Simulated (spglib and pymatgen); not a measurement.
# SmGdSe$_{2}$ in R-3m

Space group R-3m, hexagonal axes (No. 166); a = b = 4.137 Å, c = 20.323 Å, α = β = 90.00°, γ = 120.00°

```csv
atom,site,symmetry,x,y,z
Sm,3b,-3m,0.0000,0.0000,0.5000
Gd,3a,-3m,0.0000,0.0000,0.0000
Se,6c,3m,0.0000,0.0000,0.2516
```

Question: Generate every atomic position in the conventional cell.

Answer: 12 atoms, in fractional coordinates:

```json
[
 {"atom": "Sm", "x": "0.0000", "y": "0.0000", "z": "0.5000"},
 {"atom": "Sm", "x": "0.3333", "y": "0.6667", "z": "0.1667"},
 {"atom": "Sm", "x": "0.6667", "y": "0.3333", "z": "0.8333"},
 {"atom": "Gd", "x": "0.0000", "y": "0.0000", "z": "0.0000"},
 {"atom": "Gd", "x": "0.3333", "y": "0.6667", "z": "0.6667"},
 {"atom": "Gd", "x": "0.6667", "y": "0.3333", "z": "0.3333"},
 {"atom": "Se", "x": "0.0000", "y": "0.0000", "z": "0.2516"},
 {"atom": "Se", "x": "0.0000", "y": "0.0000", "z": "0.7484"},
 {"atom": "Se", "x": "0.3333", "y": "0.6667", "z": "0.4151"},
 {"atom": "Se", "x": "0.3333", "y": "0.6667", "z": "0.9183"},
 {"atom": "Se", "x": "0.6667", "y": "0.3333", "z": "0.0817"},
 {"atom": "Se", "x": "0.6667", "y": "0.3333", "z": "0.5849"}
]
```

Structure: Materials Project mp-1218995, relaxed with DFT. Worked out with spglib and pymatgen to 0.01 Å.
